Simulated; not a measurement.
Species: C2H4OS, charge 0, singlet. C2H4OS (SMILES O=CCS).
B3LYP-D3(BJ)/def2-TZVP minimum from the program:
```
C
H 1 1.0883
H 1 1.0907 2 109.43
C 1 1.5078 2 109.78 3 122.01
O 4 1.2014 1 124.07 2 -0.56
H 4 1.1099 5 121.19 1 -178.66
S 1 1.8317 2 106.93 3 -118.63
H 7 1.3435 1 96.87 2 165.32
```
Charge 0, spin multiplicity 1.

Atomisation energy term by term, kcal/mol (programs: the program). Radicals and triplets start from unrestricted determinants; spin-orbit coupling is neglected. Correlated methods leave the cores frozen. Rows without X2C or -DK are non-relativistic. CBS(X,Y): correlation extrapolated as X^-3, Hartree-Fock from the larger set. A bracket is a step between two methods taken in the basis named. '+ core + X2C': CCSD(T) terms for core correlation (cc-pwCVTZ, 1s frozen past Ne) and scalar relativity (cc-pVTZ-DK). Where a partner has so few electrons that a lower coupled-cluster level is exact, that level stands in.

```tsv
term	basis	kcal/mol
Hartree-Fock	cc-pV(Q+d)Z	512.67
CCSD correlation	CBS(cc-pV(T+d)Z,cc-pV(Q+d)Z)	202.89
(T)	CBS(cc-pV(T+d)Z,cc-pV(Q+d)Z)	15.66
CCSDT(Q) - CCSD(T)	cc-pV(D+d)Z	0.89
core correlation	cc-pwCVTZ	2.83
scalar relativity	X2C, cc-pVTZ-DK	-0.88
sum: De		734.1
```
